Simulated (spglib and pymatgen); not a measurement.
Space group C2 (No. 5); a = 7.0044 Å, b = 8.1931 Å, c = 4.6315 Å, α = 90.00°, β = 110.16°, γ = 90.00°

```tsv
atom	site	symmetry	x	y	z
Cu	2a	2	0.0000	0.6893	0.0000
Cu	2a	2	0.0000	0.3117	0.0000
P	4c	1	0.3018	0.4960	0.5909
O	4c	1	0.1217	0.5000	0.2792
O	4c	1	0.2080	0.8439	0.2240
O	4c	1	0.1964	0.1532	0.2342
O	2b	2	0.5000	0.4798	0.5000
```

Problem. How many optical modes are there at Γ, of which symmetry, and which show in IR and Raman spectra?

Solution. Point group 2, 11 atoms in the primitive cell, 33 modes. Γ = 15A + 18B. Acoustic: A + 2B. IR active: 14A + 16B. Raman active: 14A + 16B. Silent: none. (Labels as in phonopy's character tables, standard setting.)

Structure: Materials Project mp-1225821, relaxed with DFT. By spglib and pymatgen, symprec 0.01 Å.
